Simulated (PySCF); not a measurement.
Gas-phase reaction: 2 AlCl₃.NH₃ + AlH₃.NH₃ + 2 N = 3 AlCl₂NH₂ + 2 NH₃

Method: PySCF energies plus ideal-gas RRHO corrections (1 bar). † marks an energy on the PBE0/def2-TZVP geometry and frequencies. MP2 freezes the core. Open shells (unrestricted): N (multiplicity 4); the rest are closed-shell singlets. Adducts (AlCl₃.NH₃, AlH₃.NH₃) have no counterpoise correction, and HF, PBE, BLYP, B3LYP and PBE0 lack dispersion. AlH₃.NH₃, AlCl₂NH₂: computed as isolated molecules; such fragments, hydroxides, amides, oligomers or adducts are transient or little studied in the gas. MP2 isn't extrapolated to the basis-set limit.

MP2/def2-TZVPP† gives ΔH°(298 K) = -897 kJ.

Problem. What do ωB97X-V/def2-TZVP†, PBE0/def2-QZVP†, LDA/def2-TZVP† give?

Solution. ωB97X-V/def2-TZVP†: -888 kJ; PBE0/def2-QZVP†: -923 kJ; LDA/def2-TZVP†: -1090 kJ. For scale, ΔH°(298 K) is -897 kJ at this level, -895 kJ at ωB97M-V/def2-TZVP†, and runs from -1563 to -275 kJ over the 19 levels computed.
